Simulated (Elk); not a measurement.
Elk run on AlP (R3m, 2 atoms in the cell): self-consistent single point.

Level of theory: PBE, all-electron FP-LAPW, Elk's shipped species files, APW+lo basis with extra local orbitals (Elk).

```
CELL_PARAMETERS angstrom
      0.00000     2.74365     2.74365
      2.74365     0.00000     2.74365
      2.74365     2.74365     0.00000
ATOMIC_POSITIONS crystal
  Al 0.00526 0.00526 0.00526
  P  0.25000 0.25000 0.25000
```

Reference input (self-consistent single point, DFT, PBE, all-electron FP-LAPW, Elk's shipped species files, APW+lo basis with extra local orbitals): xctype = 20; rgkmax = 7.5; stype = 3; swidth = 0.00183747 Ha; ngridk = 3 3 3; gmaxvr = 14 1/bohr; nxlo = 2; lorbcnd = true; lmaxi = 3. This run's input differs from it in these lines:

```diff
@@ -17,2 +17,5 @@
   .true.
+
+rmtall
+  1.6
```

Output, abridged:

```
│ Self-consistent loop started │
│ Loop number : 1 │
 total energy                :     -622.004979366
│ Loop number : 2 │
 total energy                :     -621.675554717
RMS change in Kohn-Sham potential (target) :    2.121536218     (  0.1000000000E-05)
Absolute change in total energy (target)   :   0.3294246491     (  0.1000000000E-03)
│ Loop number : 3 │
 total energy                :     -584.578898153
RMS change in Kohn-Sham potential (target) :   0.5737693021     (  0.1000000000E-05)
Absolute change in total energy (target)   :    37.17901273     (  0.1000000000E-03)
│ Loop number : 4 │
   [... lines left out ...]
Absolute change in total energy (target)   :    2.926871730     (  0.1000000000E-03)
│ Loop number : 198 │
 total energy                :     -619.402651389
RMS change in Kohn-Sham potential (target) :    2.089694460     (  0.1000000000E-05)
Absolute change in total energy (target)   :    36.85877451     (  0.1000000000E-03)
│ Loop number : 199 │
 total energy                :     -573.393514324
RMS change in Kohn-Sham potential (target) :    1.062315174     (  0.1000000000E-05)
Absolute change in total energy (target)   :    36.79444344     (  0.1000000000E-03)
│ Loop number : 200 │
Reached self-consistent loops maximum

Energies :
 Fermi                       :     0.220633392101
 total energy                :     -579.600922412

Density of states at Fermi energy :   0.9750312775E-04
 (states/Hartree/unit cell)

Estimated indirect band gap :   0.5464555160E-01
 from k-point      1 to k-point      4
Estimated direct band gap   :   0.1160270397
 at k-point      1

Charges :
 core                        :    14.00000000
 valence                     :    14.00000000
 interstitial                :    6.267138317
 muffin-tins (core leakage)
  species :    1 (Al)
   atom    1                 :    10.35318344     (  0.1107356998E-01)
  species :    2 (P)
   atom    1                 :    11.37967825     (  0.1291714394E-01)
 total in muffin-tins        :    21.73286168
 total calculated charge     :    27.97542568
 total charge                :    28.00000000
 error                       :   0.2457431799E-01

│ Self-consistent loop stopped │
```

The run ended unconverged after 200 iterations. 

The starting cell has typed, rounded lattice constants, without a prior relaxation at this level. Its lattice was rescaled by up to half a per cent. One atom was moved a little off its site on purpose. Values depend on the basis (sphere radii, cutoffs, local orbitals), which need not be converged.

Cost on one core of a shared machine: roughly 7 min.
